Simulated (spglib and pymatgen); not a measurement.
## Al(CoSi)2 in P-3m1

Space group P-3m1 (No. 164); a = b = 3.889 Å, c = 4.588 Å, α = β = 90.00°, γ = 120.00°

```json
[
 {"atom": "Al", "site": "1a", "symmetry": "-3m.", "x": "0.0000", "y": "0.0000", "z": "0.0000"},
 {"atom": "Co", "site": "2d", "symmetry": "3m.", "x": "0.6667", "y": "0.3333", "z": "0.1621"},
 {"atom": "Si", "site": "2d", "symmetry": "3m.", "x": "0.3333", "y": "0.6667", "z": "0.3481"}
]
```

Question: Do the factor-group analysis of the Γ-point phonons.

Answer: Point group -3m, 5 atoms in the primitive cell, 15 modes. Γ = 2A1g + 2Eg + 3A2u + 3Eu. Acoustic: A2u + Eu. IR active: 2A2u + 2Eu. Raman active: 2A1g + 2Eg. Silent: none. (Labels as in phonopy's character tables, standard setting.)

Structure: Materials Project mp-10010, relaxed with DFT. Worked out with spglib and pymatgen to 0.01 Å.
